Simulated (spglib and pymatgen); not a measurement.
Space group Cmcm (No. 63); a = 8.361 Å, b = 32.851 Å, c = 8.816 Å, α = β = γ = 90.00°

| atom | site | symmetry | x | y | z |
|---|---|---|---|---|---|
| K | 8g | ..m | 0.2779 | 0.2327 | 0.2500 |
| K | 8f | m.. | 0.0000 | 0.3199 | 0.0345 |
| K | 8f | m.. | 0.0000 | 0.4500 | 0.0340 |
| K | 8g | ..m | 0.2477 | 0.1275 | 0.2500 |
| K | 8g | ..m | 0.2001 | 0.0066 | 0.2500 |
| Tl | 8f | m.. | 0.0000 | 0.1842 | 0.5570 |
| Tl | 8f | m.. | 0.0000 | 0.0766 | 0.5385 |
| Tl | 8g | ..m | 0.2880 | 0.3743 | 0.2500 |
| O | 4c | m2m | 0.0000 | 0.5115 | 0.2500 |
| O | 4c | m2m | 0.0000 | 0.6753 | 0.2500 |

**Question.** Compute the powder pattern for Cu Kα1 radiation (λ = 1.54056 Å).

**Answer.** Simulated powder pattern, Cu Kα1, λ = 1.54056 Å (kinematic, ideal powder, no thermal factors, no anomalous dispersion; the 30 strongest lines at most, above 1 %, up to 2θ = 90°):

| 2θ (°) | d (Å) | I/Imax (%) | hkl |
|---|---|---|---|
| 10.76 | 8.213 | 54 | (040) |
| 10.91 | 8.103 | 100 | (110) |
| 11.38 | 7.768 | 98 | (021) |
| 13.31 | 6.646 | 34 | (130) |
| 14.84 | 5.966 | 31 | (111) |
| 21.70 | 4.092 | 13 | (170) |
| 22.95 | 3.872 | 13 | (112) |
| 28.69 | 3.109 | 23 | (261) |
| 29.42 | 3.033 | 93 | (202) |
| 29.71 | 3.005 | 85 | (082) |
| 29.76 | 2.999 | 20 | (172) |
| 30.49 | 2.930 | 90 | (280) |
| 31.41 | 2.846 | 18 | (242) |
| 31.79 | 2.812 | 13 | (1 11 0) |
| 34.61 | 2.589 | 19 | (063) |
| 37.50 | 2.396 | 15 | (370) |
| 37.79 | 2.379 | 35 | (223) |
| 37.92 | 2.371 | 16 | (1 11 2) |
| 38.27 | 2.350 | 19 | (312) |
| 38.69 | 2.326 | 13 | (0 12 2) |
| 39.31 | 2.290 | 15 | (2 12 0) |
| 40.84 | 2.208 | 15 | (193) |
| 40.91 | 2.204 | 12 | (004) |
| 41.18 | 2.190 | 14 | (0 10 3) |
| 43.25 | 2.090 | 17 | (400) |
| 44.87 | 2.018 | 15 | (313)+(421) |
| 51.87 | 1.761 | 15 | (284) |
| 53.35 | 1.716 | 22 | (482) |
| 53.88 | 1.700 | 14 | (2 16 2) |
| 63.87 | 1.456 | 11 | (2 10 5) |

The structure is the DFT-relaxed one (GGA, GGA+U or r2SCAN) of Materials Project entry mp-555531. By spglib and pymatgen, symprec 0.01 Å.
